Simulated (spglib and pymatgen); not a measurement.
**Tb$_{3}$(MnC$_{3}$)$_{2}$ in P6₃/m**

Space group P6₃/m (No. 176); a = 8.1114 Å, b = 8.1114 Å, c = 4.9965 Å, α = 90.00°, β = 90.00°, γ = 120.00°

| atom | site | symmetry | x | y | z |
|---|---|---|---|---|---|
| Tb | 6h | m.. | 0.3798 | 0.3155 | 0.2500 |
| Mn | 2b | -3.. | 0.0000 | 0.0000 | 0.0000 |
| Mn | 2c | -6.. | 0.3333 | 0.6667 | 0.2500 |
| C | 6h | m.. | 0.0347 | 0.2283 | 0.2500 |
| C | 6h | m.. | 0.1368 | 0.4220 | 0.2500 |

**Question.** Expand the sites to the full conventional cell.

**Answer.** 22 atoms, in fractional coordinates:

| atom | x | y | z |
|---|---|---|---|
| Tb | 0.0643 | 0.3798 | 0.7500 |
| Tb | 0.3155 | 0.9357 | 0.7500 |
| Tb | 0.3798 | 0.3155 | 0.2500 |
| Tb | 0.6202 | 0.6845 | 0.7500 |
| Tb | 0.6845 | 0.0643 | 0.2500 |
| Tb | 0.9357 | 0.6202 | 0.2500 |
| Mn | 0.0000 | 0.0000 | 0.0000 |
| Mn | 0.0000 | 0.0000 | 0.5000 |
| Mn | 0.3333 | 0.6667 | 0.2500 |
| Mn | 0.6667 | 0.3333 | 0.7500 |
| C | 0.0347 | 0.2283 | 0.2500 |
| C | 0.1936 | 0.9653 | 0.2500 |
| C | 0.2283 | 0.1936 | 0.7500 |
| C | 0.7717 | 0.8064 | 0.2500 |
| C | 0.8064 | 0.0347 | 0.7500 |
| C | 0.9653 | 0.7717 | 0.7500 |
| C | 0.1368 | 0.4220 | 0.2500 |
| C | 0.2852 | 0.8632 | 0.2500 |
| C | 0.4220 | 0.2852 | 0.7500 |
| C | 0.5780 | 0.7148 | 0.2500 |
| C | 0.7148 | 0.1368 | 0.7500 |
| C | 0.8632 | 0.5780 | 0.7500 |

Structure: Materials Project mp-28827, relaxed with DFT. By spglib and pymatgen, symprec 0.01 Å.
